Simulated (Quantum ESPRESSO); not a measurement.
# A self-consistent single point of Li2O (Fm-3m, 3 atoms in the cell) with Quantum ESPRESSO

Computed with LDA (PW92), PseudoDojo standard norm-conserving (LDA) pseudopotentials (plane waves; Quantum ESPRESSO 7.5).

Input as run:

```fortran
&CONTROL
   calculation = 'scf',
   prefix = 'li2o',
   outdir = './tmp/',
   pseudo_dir = './',
   tprnfor = .true.,
   tstress = .true.,
/
&SYSTEM
   ibrav = 2,
   celldm(1) = 8.88657694,
   nat = 3,
   ntyp = 2,
   ecutwfc = 85,
   occupations = 'fixed',
   nbnd = 10,
/
&ELECTRONS
   conv_thr = 1e-10,
   mixing_beta = 0.3,
/
ATOMIC_SPECIES
Li     6.9400  Li.upf
O     15.9990  O.upf
ATOMIC_POSITIONS {angstrom}
Li   -3.52693050    3.52693050    3.52693050
Li   -1.17564350    1.17564350    1.17564350
O     0.00000000    0.00000000    0.00000000
K_POINTS {automatic}
8 8 8  0 0 0
```

Output (repeated stretches shortened):

```
     G-vector sticks info
     --------------------
     sticks:   dense  smooth     PW     G-vecs:    dense   smooth      PW
     Sum         925     925    283                18643    18643    3119

     bravais-lattice index     =            2
     lattice parameter (alat)  =       8.8866  a.u.
     unit-cell volume          =     175.4460 (a.u.)^3
     number of atoms/cell      =            3
     number of atomic types    =            2
     number of electrons       =        12.00
     number of Kohn-Sham states=           10
     kinetic-energy cutoff     =      85.0000  Ry
     charge density cutoff     =     340.0000  Ry
     scf convergence threshold =      1.0E-10
     mixing beta               =       0.3000
     number of iterations used =            8  plain     mixing
     Exchange-correlation= SLA  PW   NOGX NOGC
                           (   1   4   0   0   0   0   0)

     crystal axes: (cart. coord. in units of alat)
               a(1) = (  -0.500000   0.000000   0.500000 )
               a(2) = (   0.000000   0.500000   0.500000 )
               a(3) = (  -0.500000   0.500000   0.000000 )

     reciprocal axes: (cart. coord. in units 2 pi/alat)
               b(1) = ( -1.000000 -1.000000  1.000000 )
               b(2) = (  1.000000  1.000000  1.000000 )
               b(3) = ( -1.000000  1.000000 -1.000000 )

     ./Li.upf
     Pseudo is Norm-conserving, Zval =  3.0
     Using radial grid of 1944 points,  4 beta functions with:

     ./O.upf
     Pseudo is Norm-conserving + core correction, Zval =  6.0
     Using radial grid of  926 points,  5 beta functions with:

     atomic species   valence    mass     pseudopotential
     Li                3.00     6.94000     Li( 1.00)
     O                 6.00    15.99900     O ( 1.00)

     48 Sym. Ops., with inversion, found

   Cartesian axes

     site n.     atom                  positions (alat units)
         1        Li     tau(   1) = (  -0.7500000   0.7500000   0.7500000  )
         2        Li     tau(   2) = (  -0.2500000   0.2500000   0.2500000  )
         3        O      tau(   3) = (   0.0000000   0.0000000   0.0000000  )

     number of k points=    29
                       cart. coord. in units 2pi/alat
        k(    1) = (   0.0000000   0.0000000   0.0000000), wk =   0.0039062
        k(    2) = (  -0.1250000   0.1250000  -0.1250000), wk =   0.0312500
        k(    3) = (  -0.2500000   0.2500000  -0.2500000), wk =   0.0312500
   [... 26 lines left out ...]

     Dense  grid:    18643 G-vectors     FFT dimensions: (  40,  40,  40)

     Initial potential from superposition of free atoms

     starting charge      11.9907, renormalised to      12.0000

     Self-consistent Calculation

     iteration #  1     ecut=    85.00 Ry     beta= 0.30
     Davidson diagonalization with overlap
     ethr =  1.00E-02,  avg # of iterations =  4.7

     total energy              =     -61.68689598 Ry
     estimated scf accuracy    <       0.42858773 Ry

     iteration #  2     ecut=    85.00 Ry     beta= 0.30
     Davidson diagonalization with overlap
     ethr =  3.57E-03,  avg # of iterations =  1.6

     total energy              =     -61.74734900 Ry
     estimated scf accuracy    <       0.02061175 Ry

     iteration #  3     ecut=    85.00 Ry     beta= 0.30
     Davidson diagonalization with overlap
     ethr =  1.72E-04,  avg # of iterations =  1.9

     total energy              =     -61.74516687 Ry
     estimated scf accuracy    <       0.00837552 Ry

   [... 6 blocks of this kind left out ...]

     iteration # 10     ecut=    85.00 Ry     beta= 0.30
     Davidson diagonalization with overlap
     ethr =  1.90E-11,  avg # of iterations =  1.8

     total energy              =     -61.74551916 Ry
     estimated scf accuracy    <          2.9E-09 Ry

     iteration # 11     ecut=    85.00 Ry     beta= 0.30
     Davidson diagonalization with overlap
     ethr =  1.90E-11,  avg # of iterations =  1.7

     End of self-consistent calculation

          k = 0.0000 0.0000 0.0000 (  2277 PWs)   bands (ev):

   -39.8812 -39.5708 -12.8942   2.0829   2.0829   2.0829   6.9586  13.4109
    13.4109  13.4109

          k =-0.1250 0.1250-0.1250 (  2319 PWs)   bands (ev):

   -39.8676 -39.5810 -12.8659   1.5873   2.0133   2.0133   7.3672  13.4152
    13.6171  13.6171

   [... 27 blocks of this kind left out ...]

     highest occupied, lowest unoccupied level (ev):     2.0829    6.8122

!    total energy              =     -61.74551916 Ry
     estimated scf accuracy    <          2.4E-11 Ry

     The total energy is the sum of the following terms:
     one-electron contribution =     -25.54119179 Ry
     hartree contribution      =      15.13949546 Ry
     xc contribution           =     -14.77888495 Ry
     ewald contribution        =     -36.56493788 Ry

     convergence has been achieved in  11 iterations

     Forces acting on atoms (cartesian axes, Ry/au):

     atom    1 type  1   force =     0.00000000    0.00000000    0.00000000
   [... zero for the other atoms too ...]

     Total force =     0.000000     Total SCF correction =     0.000000

          total   stress  (Ry/bohr**3)                   (kbar)     P=      -99.48
  -0.00067627  -0.00000000  -0.00000000          -99.48       -0.00       -0.00
  -0.00000000  -0.00067627  -0.00000000           -0.00      -99.48       -0.00
  -0.00000000  -0.00000000  -0.00067627           -0.00       -0.00      -99.48

   JOB DONE.
```

The run converged in 11 iterations.

The starting cell comes from a database of computed structures (which also holds hypothetical and non-ambient phases and stackings), without a prior relaxation at this level. Its lattice was rescaled by a random factor within 2.5 % of one. With a pressure of about -10 GPa the cell is away from its equilibrium volume at this level.
